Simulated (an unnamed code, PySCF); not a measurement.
Caution: the highest occupied level lies above zero, so the state may not be bound. Another site gives an ion 0.60 eV lower (`C=[C-]C=O`) at the level frozen-core CCSD(T)/aug-cc-pVTZ // B3LYP-D3(BJ)/def2-TZVPD (unnamed code).

B3LYP has the VWN-RPA correlation part, as in Gaussian. Delta-SCF ions had no search for a lower state. 

Cartesian coordinates (Å):
```xyz
7

C     -0.9824    -0.2576    -0.5370
C      0.1426     0.4888    -0.6813
C      1.5009     0.1012    -0.2504
O      2.1895    -0.7562    -0.8033
H     -1.9782     0.1763    -0.5417
H     -0.9155    -1.3111    -0.2829
H      0.0430     1.5585    -0.8730
```
Charge -1, spin multiplicity 1.

What is the computed total energy, HOMO and vertical detachment energy (Delta-SCF) (B3LYP-D3(BJ)/def2-TZVPD run with PySCF 2.14.0)?


- total energy: -191.3659 Ha
- HOMO: 1.32 eV
- vertical detachment energy (Delta-SCF): 0.77 eV
